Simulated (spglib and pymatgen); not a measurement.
Ba3YRu2O9 structure problem

Space group P6₃/mmc (No. 194); a = 5.9621 Å, b = 5.9621 Å, c = 14.6174 Å, α = 90.00°, β = 90.00°, γ = 120.00°

| atom | site | symmetry | x | y | z |
|---|---|---|---|---|---|
| Ba | 4f | 3m. | 0.6667 | 0.3333 | 0.0946 |
| Ba | 2b | -6m2 | 0.0000 | 0.0000 | 0.2500 |
| Y | 2a | -3m. | 0.0000 | 0.0000 | 0.0000 |
| Ru | 4f | 3m. | 0.3333 | 0.6667 | 0.1644 |
| O | 12k | .m. | 0.1762 | 0.3524 | 0.0884 |
| O | 6h | mm2 | 0.0198 | 0.5099 | 0.2500 |

Question: Compute the powder pattern for neutron radiation (λ = 1.5401 Å).

Answer: Simulated powder pattern, neutron, λ = 1.5401 Å (kinematic, ideal powder, no thermal factors, coherent scattering alone; the 30 strongest lines at most, above 1 %, up to 2θ = 90°):

```json
[
 {"2θ (°)": "18.20", "d (Å)": "4.869", "I/Imax (%)": "37", "hkl": "(1 0 -1 1)"},
 {"2θ (°)": "21.04", "d (Å)": "4.217", "I/Imax (%)": "22", "hkl": "(1 0 -1 2)"},
 {"2θ (°)": "29.92", "d (Å)": "2.983", "I/Imax (%)": "13", "hkl": "(1 0 -1 4)"},
 {"2θ (°)": "29.94", "d (Å)": "2.981", "I/Imax (%)": "17", "hkl": "(1 1 -2 0)"},
 {"2θ (°)": "36.85", "d (Å)": "2.436", "I/Imax (%)": "19", "hkl": "(0006)"},
 {"2θ (°)": "36.88", "d (Å)": "2.434", "I/Imax (%)": "24", "hkl": "(2 0 -2 2)"},
 {"2θ (°)": "39.46", "d (Å)": "2.281", "I/Imax (%)": "72", "hkl": "(2 0 -2 3)"},
 {"2θ (°)": "42.84", "d (Å)": "2.109", "I/Imax (%)": "100", "hkl": "(2 0 -2 4)"},
 {"2θ (°)": "46.90", "d (Å)": "1.935", "I/Imax (%)": "20", "hkl": "(2 0 -2 5)"},
 {"2θ (°)": "48.18", "d (Å)": "1.886", "I/Imax (%)": "21", "hkl": "(1 1 -2 6)"},
 {"2θ (°)": "48.21", "d (Å)": "1.886", "I/Imax (%)": "15", "hkl": "(2 1 -3 2)"},
 {"2θ (°)": "56.63", "d (Å)": "1.624", "I/Imax (%)": "38", "hkl": "(2 0 -2 7)"},
 {"2θ (°)": "56.64", "d (Å)": "1.623", "I/Imax (%)": "8.8", "hkl": "(2 1 -3 5)"},
 {"2θ (°)": "62.17", "d (Å)": "1.491", "I/Imax (%)": "33", "hkl": "(2 0 -2 8)"},
 {"2θ (°)": "62.21", "d (Å)": "1.491", "I/Imax (%)": "90", "hkl": "(2 2 -4 0)"},
 {"2θ (°)": "65.38", "d (Å)": "1.426", "I/Imax (%)": "10", "hkl": "(2 1 -3 7)"},
 {"2θ (°)": "66.43", "d (Å)": "1.406", "I/Imax (%)": "14", "hkl": "(3 0 -3 6)"},
 {"2θ (°)": "68.13", "d (Å)": "1.375", "I/Imax (%)": "29", "hkl": "(2 0 -2 9)"},
 {"2θ (°)": "70.56", "d (Å)": "1.333", "I/Imax (%)": "7.4", "hkl": "(3 1 -4 4)"},
 {"2θ (°)": "74.51", "d (Å)": "1.272", "I/Imax (%)": "14", "hkl": "(2 0 -2 10)"},
 {"2θ (°)": "74.55", "d (Å)": "1.271", "I/Imax (%)": "33", "hkl": "(2 2 -4 6)"},
 {"2θ (°)": "76.21", "d (Å)": "1.248", "I/Imax (%)": "24", "hkl": "(4 0 -4 3)"},
 {"2θ (°)": "78.42", "d (Å)": "1.218", "I/Imax (%)": "20", "hkl": "(0 0 0 12)"},
 {"2θ (°)": "78.50", "d (Å)": "1.217", "I/Imax (%)": "38", "hkl": "(4 0 -4 4)"},
 {"2θ (°)": "81.40", "d (Å)": "1.181", "I/Imax (%)": "8.7", "hkl": "(4 0 -4 5)"},
 {"2θ (°)": "81.42", "d (Å)": "1.181", "I/Imax (%)": "13", "hkl": "(3 2 -5 1)"},
 {"2θ (°)": "82.32", "d (Å)": "1.170", "I/Imax (%)": "8.2", "hkl": "(2 1 -3 10)"},
 {"2θ (°)": "86.22", "d (Å)": "1.127", "I/Imax (%)": "8.6", "hkl": "(3 2 -5 4)"},
 {"2θ (°)": "86.23", "d (Å)": "1.127", "I/Imax (%)": "7.2", "hkl": "(4 1 -5 0)"},
 {"2θ (°)": "89.07", "d (Å)": "1.098", "I/Imax (%)": "21", "hkl": "(4 0 -4 7)"}
]
```

Structure: Materials Project mp-18701, relaxed with DFT. Analysis: spglib and pymatgen, 0.01 Å.
